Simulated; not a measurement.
C2H4, SMILES `[CH]C` (lower triplet) (charge 0, multiplicity 3). This triplet lies 0.14 eV below the relaxed singlet at the level composite: frozen-core CCSD(T) with HF/cc-pVQZ and the correlation energy extrapolated as X^-3 from cc-pVTZ and cc-pVQZ, plus CCSDT(Q) minus CCSD(T) in cc-pVDZ // PBE0-D3(BJ)/def2-TZVP.

Z-matrix (Å, degrees):
```
C
H 1 1.0947
H 1 1.0995 2 106.99
H 1 1.0995 2 106.99 3 -114.80
C 1 1.4569 2 110.94 3 122.60
H 5 1.0811 1 134.47 2 -179.95
```
Charge 0, spin multiplicity 3.

Frozen-core energies in 6-31g from the program at a geometry from PBE0-D3(BJ)/def2-TZVP; the HF reference has <S^2> = 2.02 and the T1 diagnostic is 0.009.

```
level  energy (Ha)
-----  -----------
HF       -77.93694
MP2      -78.07737
CCSD     -78.10542
```

### Question
Estimate the energies of CCSD(T), CCSDT, CCSDT(Q) and CCSDTQ, and give each level's difference from CCSDTQ.

### Answer

```csv
level,energy (Ha),difference from CCSDTQ (mHa)
MP2,-78.07737,31.55
CCSD,-78.10542,3.50
CCSD(T),-78.10830,0.62
CCSDT,-78.10876,0.16
CCSDT(Q),-78.10892,0.00
CCSDTQ,-78.10892,0.00
```
